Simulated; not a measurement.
# Is the response still linear at 0.3 V/Å? 1T-SbTeBr bilayer, like faces together

The dipole of a slab grows in proportion to a weak field along its normal. Does the weak-field slope carry to a strong field?

How it was computed: unnamed code, plane waves with PAW datasets (the program's set soft_2), r2SCAN-D4; atoms held at their relaxed places, 18 Å of vacuum, dipole correction, cell area 15.22 Å², 12×12 k-points, smearing 0.02585 eV. Without field the slab has a gap of 1.32 eV.

| run | field (V/Å) | dipole (e·Å) |
| --- | --- | --- |
| run 1 | −0.05 | −0.04423 |
| run 2 | 0.00 | 0.00262 |
| run 3 | 0.05 | 0.04947 |
| run 4 | 0.10 | 0.09633 |
| run 5 | 0.30 | ? |

Q: Estimate the withheld value from the rows shown.

A least-squares line through the 4 rows shown has slope 0.937060 and intercept 0.002621; no row lies more than 0.00001 e·Å off it. A perfect conductor with that slope would be 180.95 × 0.93706 / 15.22 = 11.14 Å thick. At 0.30 it gives 0.937060 × 0.30 + 0.002621 = 0.28374 e·Å, beyond the rows fitted. Rounding and scatter of the rows alone allow about ±0.00002 e·Å there.

The run itself gives 0.28384 e·Å: a miss of +0.00010 e·Å. That is under 1 % of the induced dipole, so the response is still linear.

Caveats: Ions are held, so this is the electronic response. Of the series that stay linear within 1 %, this collection keeps about one in seven, and it keeps all that bend. Spin-orbit coupling is left out, which changes the bands of elements this heavy.

Wall times in the study that this comes from, which may hold more runs than are used here (r2SCAN-D4, SbTeBr, 6 atoms, k-mesh 12×12×1, cutoff 500 eV), all on 4 threads of Intel Xeon Platinum 8375C at 2.90GHz (Ice Lake), shared host:

| run | runs | wall time |
| --- | --- | --- |
| cell relaxation | 1 | 4.4 min |
| SCF, bands and DOS | 2 | 46 to 49 s each |
| SCF and bands | 4 | 31 to 36 s each |
| relaxation of atoms | 2 | 69 to 74 s each |
